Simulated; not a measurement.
**Unnamed-code run on TePt (P1, 8 atoms in the cell): self-consistent single point**

Computed with PBE (plane waves, PAW; the unnamed code).

The input file:

Input for the unnamed code:
```yaml
# TePt
crystal:
  lattice:
    - [5.259898, 0.000000, 0.000000]
    - [0.000000, 5.259898, 0.000000]
    - [0.000000, 0.000000, 5.259898]
  atoms:
    - { symbol: Pt, position: [0.135599, 0.143348, 0.135006] }
    - { symbol: Pt, position: [0.639173, 0.358282, 0.864245] }
    - { symbol: Pt, position: [0.860773, 0.636655, 0.362926] }
    - { symbol: Pt, position: [0.361168, 0.861630, 0.635845] }
    - { symbol: Te, position: [0.845468, 0.846575, 0.845816] }
    - { symbol: Te, position: [0.337639, 0.659215, 0.158555] }
    - { symbol: Te, position: [0.161893, 0.343505, 0.654713] }
    - { symbol: Te, position: [0.658288, 0.150790, 0.342894] }
basis:
  ecutwfc: 420.0
kpoints:
  mp_grid: { grid: [4, 4, 4] }
hamiltonian:
  xc: pbe
  pseudopotentials: { kind: paw }
scf:
  occupations: { method: fermi_dirac, width: 0.1 }
output:
  forces: true
  eigenvalues: true
  stress: true
```

The program printed (abridged):

```
WARN dft: RAYON_NUM_THREADS=1 ignored (pool sized by the plan → 1); use --threads N
Pseudopotentials: kind: paw
Pseudopotential: Pt, paw, valence charge 18
Pseudopotential: Te, paw, valence charge 16
Crystal: 8 atoms, lattice volume = 145.523 Å³
Basis set: ecut = 420 eV, 2897 PW (Γ), exchange–correlation on 72×72×72 points (8 copies of the dense FFT grid, shifted against one another)
Bands: 82, of which v1, the nominal top of the filled ones, is band 68 counted from 1 (67 counted from 0)
Symmetry: 1 space group operations
Space group: P1 (ITA 1), of the structure as read, at distance tolerance 5.3e-5 Å
k-points: 36 of 64 (time reversal used)
Initial density: superposition of atomic densities (neutral atoms: chi_scale 0, normalization atom), corrected by the library's trained network
Initial wavefunctions: pseudopotential atomic-orbital guess
Eigensolver: davidson
Functional: x = pbe(κ = 0.804, μ = 0.2195149727645171), c = pbe(β = 0.06672455060314922)
SCF iter   1: F=—  HF=-78007.836259 eV  |F-HF|=—  |Δ(HF+E_count)|=         —  Δρ=4.10e-3  dr2=1.37e-2  ethr=1.77e-3  ⟨swp⟩=6.0  Hψ=10977  notcnv=0  defer=49
all-band conjugate gradients solve this SCF's bands
preconditioner: auto → Kerker (q_TF=auto, 2.698 Å⁻¹)
SCF iter   2: F=—  HF=-78007.838885 eV  |F-HF|=—  |Δ(HF+E_count)|=   2.63e-3  Δρ=2.43e-3  dr2=5.19e-3  ethr=1.01e-5  ⟨swp⟩=2.0  Hψ=3736  notcnv=0  defer=60
SCF iter   3: F=—  HF=-78007.840164 eV  |F-HF|=—  |Δ(HF+E_count)|=   1.28e-3  Δρ=3.10e-4  dr2=1.50e-4  ethr=3.81e-6  ⟨swp⟩=2.0  Hψ=3989  notcnv=0  defer=60
SCF iter   4: F=—  HF=-78007.840128 eV  |F-HF|=—  |Δ(HF+E_count)|=   3.64e-5  Δρ=8.82e-5  dr2=1.75e-5  ethr=1.10e-7  ⟨swp⟩=2.1  Hψ=4277  notcnv=0  defer=60
SCF iter   5: F=—  HF=-78007.840103 eV  |F-HF|=—  |Δ(HF+E_count)|=   2.51e-5  Δρ=3.76e-5  dr2=2.87e-6  ethr=1.29e-8  ⟨swp⟩=2.0  Hψ=4737  notcnv=0  defer=60
SCF iter   6: F=—  HF=-78007.840102 eV  |F-HF|=—  |Δ(HF+E_count)|=   2.76e-7  Δρ=1.17e-5  dr2=1.83e-7  ethr=2.11e-9  ⟨swp⟩=2.0  Hψ=3988  notcnv=0  defer=60
SCF iter   7: F=-78007.840102 eV  HF=-78007.840102 eV  |F-HF|=2.34e-9  |Δ(HF+E_count)|=   4.48e-8  Δρ=2.93e-6  dr2=1.07e-8  ethr=7.35e-11  ⟨swp⟩=9.0  Hψ=11719  notcnv=0
SCF 1 converged in 7 iterations: F = -78007.840102 eV  dr2 = 1.07e-8
SCF converged after 7 iterations
Free energy (F): -78007.840102 eV
Harris-Foulkes:  -78007.840102 eV  (|F-HF|=2.34e-9)
Internal energy: -78007.670459 eV  (E = F + TS)
E sigma→0 (E₀):  -78007.755281 eV
Entropy (-TS):   -0.169643 eV (-21.205 meV/atom)
Fermi energy:    20.114740 eV
--- Per-component energies (eV) ---
  E_band       = -1190.085168
  E_kinetic    = 3313.249920
  E_local      = -9553.204921  (includes V_loc(G=0)·N_el)
  E_nonlocal   = -434.246257
  E_hartree    = 4904.647690
  E_xc         = -1558.721145
  E_vxc        = -1647.092179  (∫ρ·V_xc dr)
  E_paw        = -56469.067058  (= ΣΔE_a)
  E_vpaw       = -2678.087847  (= ΣTr[D̂ρ^β])
  E_aug_tail   = 0.000151  (compensation charges beyond the density's cutoff)
  E_ewald      = -18210.328839
  E_smearing   = -0.169643  (= −TS)
  E_closure    = -0.000000  (closes the sum)
  Σ components = -78007.840102   (vs F -78007.840102, Δ=0.00e0)
--- Forces (eV/Å), atoms counted from 1 ---
  atom   1  Pt     0.89366330     0.91276751     0.78838438
  atom   2  Pt     0.75334870    -0.61515141    -0.71009777
  atom   3  Pt    -0.92036619     0.69072150    -0.69890830
  atom   4  Pt    -0.74973469    -0.89098500     0.87858891
  atom   5  Te    -0.47782816    -0.55249304    -0.45970562
  atom   6  Te    -0.12666798     0.23162143     0.15960672
  atom   7  Te     0.30050579    -0.25255526     0.32152850
  atom   8  Te     0.32707944     0.47607491    -0.27939592
  max |Σ_I F_I| component: 8.87e-7 eV/Å
--- Stress (GPa, compression-positive) ---
       26.685776       0.492191       0.088379
        0.492192      26.461454      -0.127768
        0.088379      -0.127768      27.058694
  P = ⅓ Tr σ = 26.7353 GPa (267.353 kbar)
  The stress holds the Pulay correction. Without it, at fixed plane waves, as pw.x and ABINIT print it: P = 26.6717 GPa
--- Band table (eV; the first three rows and the last of 36) ---
  k-point 0: bands = ["-78.4988", "-78.4729", "-78.4535", "-78.4289", "-32.8583", "-32.8300", "-32.8033", "-32.7921", "-32.7795", "-32.7715", "-32.7627", "-32.7515", "-32.7334", "-32.7296", "-32.7178", "-32.6991", "-18.2270", "-18.2257", "-18.2231", [...]
  k-point 1: bands = ["-78.4988", "-78.4729", "-78.4535", "-78.4289", "-32.8582", "-32.8305", "-32.8021", "-32.7928", "-32.7816", "-32.7718", "-32.7604", "-32.7504", "-32.7348", "-32.7294", "-32.7182", "-32.6987", "-18.2280", "-18.2261", "-18.2238", [...]
  k-point 2: bands = ["-78.4988", "-78.4729", "-78.4535", "-78.4289", "-32.8580", "-32.8310", "-32.8008", "-32.7934", "-32.7835", "-32.7723", "-32.7577", "-32.7495", "-32.7364", "-32.7294", "-32.7186", "-32.6983", "-18.2275", "-18.2264", "-18.2236", [...]
  k-point 35: bands = ["-78.4987", "-78.4728", "-78.4535", "-78.4289", "-32.8571", "-32.8293", "-32.8085", "-32.7927", "-32.7796", "-32.7686", "-32.7641", "-32.7492", "-32.7370", "-32.7297", "-32.7156", "-32.6981", "-18.2272", "-18.2248", [...]
```

The run converged in 7 iterations.

The starting cell was generated: these elements placed on a structure prototype, without a prior relaxation; it need not be a known phase or ordering of this composition. Its atoms were displaced at random. Spin-orbit coupling is off. Spin polarisation is off. With a pressure of about 27 GPa the cell is away from its equilibrium volume at this level. Forces in this geometry exceed 1 eV/Å. The unnamed code's pressure includes its estimate of the finite-basis (Pulay) stress.

Cost on one core of a shared machine: roughly 40 s.
